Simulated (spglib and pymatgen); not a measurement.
A powder of Y$_{2}$Fe$_{17}$C$_{3}$ is trigonal.

Simulated powder pattern, Cu Kα1, λ = 1.54056 Å (kinematic, ideal powder, no thermal factors, no anomalous dispersion; the 18 strongest lines at most, above 1 %, up to 2θ = 90°):

```csv
2θ (°),I/Imax (%)
29.80,19
35.96,33
37.51,28
41.76,81
42.20,100
43.14,16
43.51,40
43.57,19
47.37,47
48.56,13
49.19,9.6
60.88,14
61.45,10
61.60,11
61.89,17
68.92,11
76.25,19
78.97,16
```

Index the lines and give the lattice centring and cell parameters.

Centring R, a = b = 8.6445 Å, c = 12.4708 Å, α = β = 90.00°, γ = 120.00°. Lines: 29.80° (1 1 -2 3), 35.96° (3 0 -3 0), 37.51° (0 2 -2 4), 41.76° (2 2 -4 0), 42.20° (3 0 -3 3)+(0 3 -3 3), 43.14° (2 1 -3 4), 43.51° (0006), 43.57° (2 0 -2 5), 47.37° (2 2 -4 3), 48.56° (1 1 -2 6), 49.19° (4 0 -4 1), 60.88° (1 4 -5 3)+(4 1 -5 3), 61.45° (2 1 -3 7), 61.60° (3 2 -5 4), 61.89° (2 2 -4 6), 68.92° (3 3 -6 3), 76.25° (6 0 -6 0), 78.97° (3 0 -3 9)+(0 3 -3 9). The structure behind the pattern has space group R-3m, hexagonal axes (No. 166); the lines alone need not fix it.

Structure: Materials Project mp-1190821, relaxed with DFT. Worked out with spglib and pymatgen to 0.01 Å.
